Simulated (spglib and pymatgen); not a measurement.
Space group C2/m (No. 12); a = 20.487 Å, b = 4.033 Å, c = 9.616 Å, α = γ = 90.00°, β = 104.61°

| atom | site | symmetry | x | y | z |
|---|---|---|---|---|---|
| K | 2d | 2/m | 0.0000 | 0.5000 | 0.5000 |
| Cr | 2a | 2/m | 0.0000 | 0.0000 | 0.0000 |
| Cr | 4i | m | 0.3408 | 0.0000 | 0.0135 |
| Cr | 4i | m | 0.2957 | 0.0000 | 0.6686 |
| Te | 4i | m | 0.0725 | 0.5000 | 0.1628 |
| Te | 4i | m | 0.0881 | 0.0000 | 0.8300 |
| Te | 4i | m | 0.1704 | 0.0000 | 0.4909 |
| Te | 4i | m | 0.2397 | 0.0000 | 0.1580 |

Problem. Generate every atomic position in the conventional cell.

Solution. 28 atoms, in fractional coordinates:

```csv
atom,x,y,z
K,0.0000,0.5000,0.5000
K,0.5000,0.0000,0.5000
Cr,0.0000,0.0000,0.0000
Cr,0.5000,0.5000,0.0000
Cr,0.1592,0.5000,0.9865
Cr,0.3408,0.0000,0.0135
Cr,0.6592,0.0000,0.9865
Cr,0.8408,0.5000,0.0135
Cr,0.2043,0.5000,0.3314
Cr,0.2957,0.0000,0.6686
Cr,0.7043,0.0000,0.3314
Cr,0.7957,0.5000,0.6686
Te,0.0725,0.5000,0.1628
Te,0.4275,0.0000,0.8372
Te,0.5725,0.0000,0.1628
Te,0.9275,0.5000,0.8372
Te,0.0881,0.0000,0.8300
Te,0.4119,0.5000,0.1700
Te,0.5881,0.5000,0.8300
Te,0.9119,0.0000,0.1700
Te,0.1704,0.0000,0.4909
Te,0.3296,0.5000,0.5091
Te,0.6704,0.5000,0.4909
Te,0.8296,0.0000,0.5091
Te,0.2397,0.0000,0.1580
Te,0.2603,0.5000,0.8420
Te,0.7397,0.5000,0.1580
Te,0.7603,0.0000,0.8420
```

Structure: Materials Project mp-1103869, relaxed with DFT. (spglib and pymatgen; tolerance 0.01 Å.)
